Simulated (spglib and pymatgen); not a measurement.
Space group Cmc2₁ (No. 36); a = 4.7305 Å, b = 6.8541 Å, c = 12.7855 Å, α = 90.00°, β = 90.00°, γ = 90.00°

```json
[
 {"atom": "Hg", "site": "4a", "symmetry": "m..", "x": "0.0000", "y": "0.3347", "z": "0.0002"},
 {"atom": "Br", "site": "4a", "symmetry": "m..", "x": "0.0000", "y": "0.3910", "z": "0.3729"},
 {"atom": "Br", "site": "4a", "symmetry": "m..", "x": "0.0000", "y": "0.0596", "z": "0.1270"}
]
```

In the conventional cell, repeated periodically, the Br atom at (0.0000, 0.0596, 0.1270) of the first cell is removed; no atom relaxes.

Task: Which space group has the crystal after this change?

Result: Monoclinic, point group m (order 2, from 4), Pearson symbol mP11. (No energy is implied.) Sites in one of the equivalent settings:

Space group Pm (No. 6); a = 6.8541 Å, b = 4.7305 Å, c = 12.7855 Å, α = 90.00°, β = 90.00°, γ = 90.00°

```
atom  site  symmetry       x       y       z
----  ----  --------  ------  ------  ------
Hg      1b         m  0.1653  0.5000  0.5002
Hg      1b         m  0.8347  0.5000  0.0002
Br      1b         m  0.1090  0.5000  0.8729
Br      1b         m  0.8910  0.5000  0.3729
Br      1b         m  0.5596  0.5000  0.1270
Br      1b         m  0.4404  0.5000  0.6270
Hg      1a         m  0.6653  0.0000  0.5002
Hg      1a         m  0.3347  0.0000  0.0002
Br      1a         m  0.6090  0.0000  0.8729
Br      1a         m  0.3910  0.0000  0.3729
Br      1a         m  0.9404  0.0000  0.6270
```

The structure is the DFT-relaxed one (GGA, GGA+U or r2SCAN) of Materials Project entry mp-23292. Worked out with spglib and pymatgen to 0.01 Å.
